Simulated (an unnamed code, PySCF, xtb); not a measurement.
Series HO-SiH2-X, proton removed: substituent effects on one reactive site. Gas-phase values, no solvent. One relaxed conformer stands for each flexible species; it need not be the lowest. The site is fixed along the series; a substituent can offer a better one. Strings in code marks are SMILES.

Quantity: gas-phase deprotonation enthalpy at 298 K, in kJ/mol. Thermal and zero-point terms are GFN2-xTB rigid-rotor harmonic values (xtb). Levels without diffuse functions put anions too high.

Level 1: frozen-core CCSD(T)/def2-TZVPD // CAM-B3LYP-D3(BJ)/def2-TZVPD (unnamed code)
Level 2: PBE-D3(BJ)/def2-TZVPD // CAM-B3LYP-D3(BJ)/def2-TZVPD (PySCF)
Level 3: TPSSh-D3(BJ)/def2-TZVPD // CAM-B3LYP-D3(BJ)/def2-TZVPD (PySCF)
Level 4: SVWN5/6-31G* // CAM-B3LYP-D3(BJ)/def2-TZVPD (PySCF)

```tsv
species	level 1	level 2	level 3	level 4
X = chloro, proton removed: `Cl[SiH2][O-]`	1439.7	(withheld)	(withheld)	1423.7
X = isocyano, proton removed: `[C-]#[N+][SiH2][O-]`	1416.3	1404.6	1423.6	(withheld)
X = ethynyl, proton removed: `C#C[SiH2][O-]`	1466.9	1455.1	1472.8	1465.0
```

Problem. Some entries are withheld; supply them.

Solution. 
- X = chloro, proton removed: `Cl[SiH2][O-]`, level 2: 1427.7
- X = chloro, proton removed: `Cl[SiH2][O-]`, level 3: 1445.0
- X = isocyano, proton removed: `[C-]#[N+][SiH2][O-]`, level 4: 1412.5
